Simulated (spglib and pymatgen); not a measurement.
**Ni(SbO$_{3}$)$_{2}$ in P4₂/mnm**

```cif
data_Ni2O12Sb4
_chemical_formula_sum 'Ni2 Sb4 O12'
_space_group_name_H-M_alt 'P42/mnm'
_space_group_IT_number 136
_space_group_name_Hall '-P 4n 2n'
_cell_length_a 4.65170
_cell_length_b 4.65170
_cell_length_c 9.24959
_cell_angle_alpha 90.000
_cell_angle_beta 90.000
_cell_angle_gamma 90.000
loop_
_atom_site_label
_atom_site_type_symbol
_atom_site_symmetry_multiplicity
_atom_site_Wyckoff_symbol
_atom_site_fract_x
_atom_site_fract_y
_atom_site_fract_z
_atom_site_occupancy
Ni1 Ni 2 a 0.00000 0.00000 0.00000 1
Sb1 Sb 4 e 0.00000 0.00000 0.33240 1
O1 O 4 g 0.19140 0.19140 0.50000 1
O2 O 8 j 0.19730 0.19730 0.17080 1
```

Problem. How many optical modes are there at Γ, of which symmetry, and which show in IR and Raman spectra?

Solution. Point group 4/mmm, 18 atoms in the primitive cell, 54 modes. Γ = 4A1g + 2A2g + 2B1g + 4B2g + 6Eg + A1u + 5A2u + 5B1u + B2u + 9Eu. Acoustic: A2u + Eu. IR active: 4A2u + 8Eu. Raman active: 4A1g + 2B1g + 4B2g + 6Eg. Silent: 2A2g + A1u + 5B1u + B2u. (Labels as in phonopy's character tables, standard setting.)

Structure: Materials Project mp-505271, relaxed with DFT. (spglib and pymatgen; tolerance 0.01 Å.)
